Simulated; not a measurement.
The gradient vanishes at this geometry of [AlH2(NMe3)]+ (point group Cs).

```xyz
16

Al     0.2649     0.9930     1.6876
H     -0.9546     1.9472     1.9663
H      1.6754     0.6692     2.3046
C     -1.4776    -0.2750    -0.2474
N     -0.0233    -0.0412     0.0240
C      0.7137    -1.3450     0.0384
C      0.5513     0.8525    -1.0356
H     -1.5960    -0.7591    -1.2278
H     -2.0139     0.6818    -0.2450
H     -1.8972    -0.9291     0.5276
H      1.7755    -1.1686     0.2499
H      0.6117    -1.8364    -0.9402
H      0.2924    -1.9987     0.8128
H      0.4473     0.3767    -2.0223
H      0.0100     1.8098    -1.0513
H      1.6204     1.0230    -0.8417
```
Charge +1, spin multiplicity 1.

Problem. Is this stationary point a minimum or a saddle point for PBE/def2-TZVP, unrestricted? Give the evidence from the Hessian.

Solution. Minimum. Harmonic wavenumbers (cm⁻¹): 64, 129, 185, 214, 257, 266 (the lowest ones). No other multiplicity that converged ends lower. At this point <S²> = 0.00.
